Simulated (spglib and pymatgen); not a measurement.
```cif
data_F16K8O4Te4
_chemical_formula_sum 'K8 Te4 O4 F16'
_space_group_name_H-M_alt 'Cmcm'
_space_group_IT_number 63
_space_group_name_Hall '-C 2c 2'
_cell_length_a 6.43773
_cell_length_b 14.29507
_cell_length_c 6.72102
_cell_angle_alpha 90.000
_cell_angle_beta 90.000
_cell_angle_gamma 90.000
loop_
_atom_site_label
_atom_site_type_symbol
_atom_site_symmetry_multiplicity
_atom_site_Wyckoff_symbol
_atom_site_fract_x
_atom_site_fract_y
_atom_site_fract_z
_atom_site_occupancy
K1 K 4 c 0.00000 0.57304 0.25000 1
K2 K 4 c 0.00000 0.24953 0.25000 1
Te1 Te 4 c 0.00000 0.11002 0.75000 1
O1 O 4 c 0.00000 0.23716 0.75000 1
F1 F 16 h 0.26471 0.38769 0.03258 1
```

Problem. Do the factor-group analysis of the Γ-point phonons.

Solution. Point group mmm, 16 atoms in the primitive cell, 48 modes. Γ = 7Ag + 7B1g + 3B2g + 7B3g + 3Au + 7B1u + 7B2u + 7B3u. Acoustic: B1u + B2u + B3u. IR active: 6B1u + 6B2u + 6B3u. Raman active: 7Ag + 7B1g + 3B2g + 7B3g. Silent: 3Au. (Labels as in phonopy's character tables, standard setting.)

Structure: Materials Project mp-11014, relaxed with DFT. (spglib and pymatgen; tolerance 0.01 Å.)
